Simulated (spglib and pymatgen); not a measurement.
This cell was written in a non-standard basis with a shifted origin.

```cif
data_CoNi2Se4
_chemical_formula_sum 'Co1 Ni2 Se4'
_space_group_name_H-M_alt 'P 1'
_space_group_IT_number 1
_cell_length_a 6.26435
_cell_length_b 6.16465
_cell_length_c 11.99083
_cell_angle_alpha 120.105
_cell_angle_beta 16.849
_cell_angle_gamma 118.689
loop_
_space_group_symop_operation_xyz
  'x, y, z'
loop_
_atom_site_label
_atom_site_type_symbol
_atom_site_fract_x
_atom_site_fract_y
_atom_site_fract_z
_atom_site_occupancy
Co1 Co 0.61320 0.81070 0.41510 1
Ni1 Ni 0.61320 0.08684 0.67701 1
Ni2 Ni 0.61320 0.36701 0.93470 1
Se1 Se 0.61320 0.55331 0.79724 1
Se2 Se 0.61320 0.06302 0.31079 1
Se3 Se 0.61320 0.10858 0.03856 1
Se4 Se 0.61320 0.63551 0.55166 1
```

Q: What is the symmetry of this crystal? Give space group, standard cell and sites.

A: Monoclinic, point group m, Pearson symbol mS14; the primitive cell holds 7 atoms. Sites, in one of the equivalent choices of origin:

Space group Cm (No. 8); a = 11.9908 Å, b = 3.6315 Å, c = 6.1647 Å, α = γ = 90.00°, β = 120.10°

| atom | site | symmetry | x | y | z |
|---|---|---|---|---|---|
| Co | 2a | m | 0.2599 | 0.0000 | 0.2786 |
| Ni | 2a | m | 0.4980 | 0.5000 | 0.0024 |
| Ni | 2a | m | 0.2403 | 0.5000 | 0.7223 |
| Se | 2a | m | 0.1233 | 0.0000 | 0.4538 |
| Se | 2a | m | 0.3778 | 0.5000 | 0.5360 |
| Se | 2a | m | 0.3642 | 0.0000 | 0.0263 |
| Se | 2a | m | 0.1364 | 0.5000 | 0.9807 |

The structure is the DFT-relaxed one (GGA, GGA+U or r2SCAN) of Materials Project entry mp-1226512. (spglib and pymatgen; tolerance 0.01 Å.)
